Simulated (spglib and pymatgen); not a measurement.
# NdGePd2: one structure

NdGePd₂: orthorhombic, a = 7.6182 Å, b = 7.0367 Å, c = 5.7376 Å, α = 90.00°, β = 90.00°, γ = 90.00°.

Task: Compute d for (201) and (313) and their interplanar angle.

Result: d(201) = 3.173 Å, d(313) = 1.493 Å, angle between normals 22.8°; both lie in the zone [-1 -3 2].

Task: Compute d for (112) and (3 -2 -1) and their interplanar angle.

Result: d(112) = 2.508 Å, d(3 -2 -1) = 1.938 Å, angle between normals 103.9°; both lie in the zone [3 7 -5].

Task: Give the spacings of the planes (130) and (3 2 -2) and the angle between them.

Result: d(130) = 2.242 Å, d(3 2 -2) = 1.673 Å, angle between normals 49.6°; both lie in the zone [-6 2 -7].

The structure is the DFT-relaxed one (GGA, GGA+U or r2SCAN) of Materials Project entry mp-1105807. (spglib and pymatgen; tolerance 0.01 Å.)
